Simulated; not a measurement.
Bond stretch in AlBe (anion, charge -1), lowest triplet found (which spin is the ground state isn't settled by this scan).

- ROCCSDT = CCSDT on ROHF/aug-cc-pVDZ, frozen core
- NEVPT2 = SC NEVPT2 on CASSCF(6,8)/aug-cc-pVDZ, frozen core
- MRCISD+Q = FIC MRCISD+Q on CASSCF(6,8)/aug-cc-pVDZ, frozen core

Total energies in hartree (comparable only within one method and basis):

```csv
R / Å,ROCCSDT,NEVPT2,MRCISD+Q
1.57,-256.44486,-256.42632,-256.44607
1.70,-256.50750,-256.48919,-256.50869
1.80,-256.54030,-256.52214,-256.54149
1.88,-256.55918,-256.54112,-256.56039
1.99,-256.57694,-256.55901,-256.57819
2.07,-256.58525,-256.56742,-256.58655
2.15,-256.57452,-256.57289,-256.59198
2.17,-256.57617,-256.57388,-256.59295
2.24,-256.58080,-256.57636,-256.59539
2.32,-256.58427,-256.57764,-256.59663
2.43,-256.58667,-256.57745,-256.59638
2.57,-256.58707,-256.57509,-256.59396
2.71,-256.58571,-256.57146,-256.59030
2.94,-256.58178,-256.56171,-256.58298
```

The scan ran from 1.57 to 7.43 Å; beyond the distances shown full CI changes its symmetry label. The T1 diagnostic of CCSD on the restricted reference of ROCCSDT exceeds 0.045 at 1.57 to 1.88, 2.15 to 2.57 Å. Where the anion isn't bound against loss of the electron, the finite basis alone holds it. At the minimum ROCCSDT lies far from FCI: another state is possible.
